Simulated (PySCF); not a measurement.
Al(AsH2)(Me)(OH) (CH₆AlAsO), SMILES [AsH2][Al]([CH3])[OH]. Atoms are numbered in the order given.

```xyz
10

Al     0.8297     0.5975    -0.0521
As    -1.1329    -0.8171     0.1457
H     -0.2588    -2.0662     0.1100
H     -1.3225    -0.8122    -1.3697
C      0.9614     2.0993    -1.2951
H      1.1848     1.7325    -2.3119
H      1.7491     2.8199    -1.0228
H      0.0061     2.6457    -1.3609
O      2.0716     0.2018     1.0535
H      2.9009     0.6688     1.1676
```
Charge 0, spin multiplicity 1.

Coordinates come from a PBE0-D3(BJ)/def2-SVP optimisation. The structure was generated by enumeration; whether it is a known compound was not checked. Other conformers were not sampled.

Calculation: CAM-B3LYP/def2-TZVP in PySCF.

Computed frontier levels, gap, dipole moment and polarisability:
| Property | Result |
|---|---|
| highest occupied level | -8.14 eV |
| lowest empty level | 0.52 eV |
| orbital gap | 8.66 eV |
| dipole moment | 2.27 D |
| quadrupole, principal values (traceless, Buckingham form, about the centre of nuclear charge) | -5.42, 1.06, 4.36 D·Å |
| mean static polarisability | 73.1 bohr³ (10.84 Å³) |
| polarisability, principal values | 59.9, 69.6, 89.8 bohr³ |
